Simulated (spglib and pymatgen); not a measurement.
Space group Immm (No. 71); a = 3.9200 Å, b = 6.0244 Å, c = 8.9554 Å, α = β = γ = 90.00°

```csv
atom,site,symmetry,x,y,z
Nd,4j,mm2,0.0000,0.5000,0.1906
Co,4h,m2m,0.5000,0.2059,0.0000
Si,2a,mmm,0.0000,0.0000,0.0000
C,2c,mmm,0.0000,0.0000,0.5000
```

Problem. Do the factor-group analysis of the Γ-point phonons.

Solution. Point group mmm, 6 atoms in the primitive cell, 18 modes. Γ = 2Ag + B1g + B2g + 2B3g + 4B1u + 4B2u + 4B3u. Acoustic: B1u + B2u + B3u. IR active: 3B1u + 3B2u + 3B3u. Raman active: 2Ag + B1g + B2g + 2B3g. Silent: none. (Labels as in phonopy's character tables, standard setting.)

Coordinates from mp-1070917 of the Materials Project (computed, not measured). (spglib and pymatgen; tolerance 0.01 Å.)
